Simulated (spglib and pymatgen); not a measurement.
Simulated powder pattern, Fe Kα, λ = 1.93735 Å (kinematic, ideal powder, no thermal factors, no anomalous dispersion; the 14 strongest lines at most, above 1 %, up to 2θ = 90°):

| 2θ (°) | I/Imax (%) |
|---|---|
| 11.75 | 19 |
| 23.64 | 13 |
| 29.02 | 6.5 |
| 35.76 | 100 |
| 37.74 | 49 |
| 45.01 | 18 |
| 54.44 | 23 |
| 55.95 | 24 |
| 60.15 | 4.9 |
| 62.92 | 11 |
| 66.85 | 36 |
| 80.60 | 7.8 |
| 81.87 | 17 |
| 87.95 | 9.8 |

Task: Pick the candidate that matches the pattern.
A) PbIF, P4/nmm, origin choice 1 (No. 129), a = b = 4.2359 Å, c = 9.4597 Å, α = β = γ = 90.00°
B) PbIBr, Pnma (No. 62), a = 8.9572 Å, b = 4.5184 Å, c = 10.8795 Å, α = β = γ = 90.00°
C) CuPbF6, P-1 (No. 2), a = 5.0841 Å, b = 5.0931 Å, c = 5.5175 Å, α = 63.59°, β = 89.66°, γ = 62.03°
D) CaPbF6, Fm-3m (No. 225), a = b = c = 8.6340 Å, α = β = γ = 90.00°

Result: A, PbIF, P4/nmm, origin choice 1 (No. 129), a = b = 4.2359 Å, c = 9.4597 Å, α = β = γ = 90.00°

Other candidates: CaPbF6, DFT-relaxed, Materials Project mp-20463; CuPbF6, DFT-relaxed, Materials Project mp-1213055; PbIBr, DFT-relaxed, Materials Project mp-571465.

Structure: Materials Project mp-22969, relaxed with DFT. Analysis: spglib and pymatgen, 0.01 Å.
